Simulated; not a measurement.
Worked example: relaxation of cell and atoms of Cu (Fm-3m, 1 atom in the cell).

Level of theory: PBE (plane waves, PAW).

The change in words: atoms on their sites; basis.ecutwfc: 420 eV → 355 eV; relax: default → cell and atoms. Reference geometry:
```yaml
crystal:
  lattice:
    - [0.00000, 1.81042, 1.81042]
    - [1.81042, 0.00000, 1.81042]
    - [1.81042, 1.81042, 0.00000]
  atoms:
    - { symbol: Cu, position: [0.00000, 0.00000, 0.00000] }
```

Reference input (self-consistent single point, DFT, PBE, plane waves, default PAW files): basis.ecutwfc = 420 eV; kpoints.mp_grid.grid = 16 16 16; hamiltonian.xc = pbe; hamiltonian.pseudopotentials = {kind: paw} (the program's default PAW files); scf.occupations.method = gaussian; scf.occupations.width = 0.1 eV. This run's input differs from it in these lines:

Input for the program:
```diff
@@ -8,3 +8,3 @@
 basis:
-  ecutwfc: 420.0
+  ecutwfc: 355.0
 kpoints:
@@ -20,2 +20,4 @@
     width: 0.1
+relax:
+  cell: {}
 output:
```

Output, abridged:

```
   [... SCF lines of the steps left out ...]
relax step   1: F+E_penalty+E_count = -6625.16621198 eV  Δ(F+E_penalty+E_count) = +0.000e0 eV  max|allowed force component| = 0.000e0 eV/Å  Δτ_max = 0.0000 Å  P = +1.275 GPa  Ω = 11.868 Å³  (6 SCF iters, dr2 threshold 1.00e-7 eV, accepted)
relax step   2: F+E_penalty+E_count = -6625.16580962 eV  Δ(F+E_penalty+E_count) = +4.024e-4 eV  max|allowed force component| = 0.000e0 eV/Å  Δτ_max = 0.0000 Å  P = +0.483 GPa  Ω = 11.921 Å³  energy of the carried Pulay correction = -6.931e-4 eV  (6 [...]
   [... lines left out ...]
relax step   5: F+E_penalty+E_count = -6625.16664309 eV  Δ(F+E_penalty+E_count) = +1.820e-4 eV  max|allowed force component| = 0.000e0 eV/Å  Δτ_max = 0.0000 Å  P = +0.024 GPa  Ω = 11.969 Å³  energy of the carried Pulay correction = -1.938e-4 eV  (6 [...]
relax step   6: F+E_penalty+E_count = -6625.16675742 eV  Δ(F+E_penalty+E_count) = -1.143e-4 eV  max|allowed force component| = 0.000e0 eV/Å  Δτ_max = 0.0000 Å  P = +0.042 GPa  Ω = 11.969 Å³  stress off target by 4.20e-2 GPa  SCF on the basis [...]
basis re-selected at this cell: Δ(F+E_penalty+E_count) = -1.143e-4 eV, ΔP = +0.018 GPa vs the last step
Stability not checked: this state was not tested for a lower state beside it, because too few of the mixer's solves of this state at the end of the SCF gave a …
Free energy (F): -6625.166757 eV
Internal energy: -6625.165149 eV  (E = F + TS)
E sigma→0 (E₀):  -6625.165953 eV
Entropy (-TS):   -0.001609 eV (-1.609 meV/atom)
Fermi energy:    16.442525 eV
--- Forces (eV/Å), atoms counted from 1 ---
  atom   1  Cu    -0.00000000     0.00000000    -0.00000000
   [... lines left out ...]
to start a new deck from the relaxed geometry:
  cell:  # Å, volume = 11.9686 Å³
    - [2.061535774637347e-34, 1.8155320847293719, 1.8155320847293719]
    - [1.8155320847293719, 8.685519417401615e-35, 1.8155320847293719]
    - [1.8155320847293719, 1.8155320847293719, -2.4879746254371006e-38]
  atoms:
    - { symbol: Cu, position: [0.0, 0.0, 0.0] }
```

The run converged.  The full log also holds: “iter 3 did not close the SCF: its close was put off for the readings that it lacked (scf_convergence_deferred on its scf_iter line)”. The full log also holds: “iter 6 did not close the SCF: its close was put off for the readings that it lacked (scf_convergence_deferred on its scf_iter line)”.

Summary of the result:
```
Item                                                                              Result
-----------------------------------------------  ---------------------------------------
Free energy E − TS (on the zero of these files)                            -6625.1668 eV
Fermi level (on the code's own zero)                                            16.44 eV
Pressure                                                                        0.04 GPa
Final cell                                       a = b = c = 2.568 Å, α = β = γ = 60.00°
Final volume per atom                                                           11.97 Å³
Relaxation steps                                                                       6
```

The starting cell has typed, rounded lattice constants, without a prior relaxation at this level. Its lattice was rescaled by up to half a per cent. Spin polarisation is off. The relaxation keeps the symmetry of its start, so its end need not be a minimum. The program's pressure includes its estimate of the finite-basis (Pulay) stress. Without the estimate this run gives -2.00 GPa. The cutoff lies below the one recommended for these files.
